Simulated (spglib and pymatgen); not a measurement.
An unreduced description of a crystal follows.

```
CELL_PARAMETERS angstrom
     12.07197     0.00000     0.00000
      0.00000     4.34185    11.94597
    -12.07197     0.00000    11.94597
ATOMIC_POSITIONS crystal
  Gd 0.70200 0.13283 0.87745
  Gd 0.70378 0.13283 0.37923
  Gd 0.21174 0.13283 0.56624
  Gd 0.83594 0.13283 0.69044
  Gd 0.68006 0.63283 0.56624
  Gd 0.81222 0.63283 0.87745
  Gd 0.30426 0.63283 0.69044
  Gd 0.81400 0.63283 0.37923
  Te 0.58878 0.13283 0.00289
  Te 0.33968 0.13283 0.25379
  Te 0.08935 0.13283 0.68367
  Te 0.03731 0.63283 0.68367
  Te 0.92722 0.63283 0.25379
  Te 0.17632 0.63283 0.00289
  Te 0.44619 0.63283 0.93482
  Te 0.18277 0.13283 0.93482
  Te 0.42665 0.63283 0.57301
  Te 0.06981 0.13283 0.32186
  Te 0.47869 0.13283 0.57301
  Te 0.33323 0.63283 0.32186
```

Problem. Find the space group, the conventional cell and the occupied Wyckoff positions.

Solution. Orthorhombic, point group mmm, Pearson symbol oP20; the primitive cell holds 20 atoms. Sites, in one of the equivalent choices of origin:

Space group Pnma (No. 62); a = 12.072 Å, b = 4.342 Å, c = 11.946 Å, α = 90.00°, β = 90.00°, γ = 90.00°

```
atom  site  symmetry       x       y       z
----  ----  --------  ------  ------  ------
Gd      4c       .m.  0.4842  0.2500  0.1879
Gd      4c       .m.  0.3051  0.2500  0.4991
Te      4c       .m.  0.0438  0.2500  0.8754
Te      4c       .m.  0.1183  0.7500  0.4435
Te      4c       .m.  0.2240  0.2500  0.1947
```

Coordinates from mp-1105966 of the Materials Project (computed, not measured). Analysis: spglib and pymatgen, 0.01 Å.
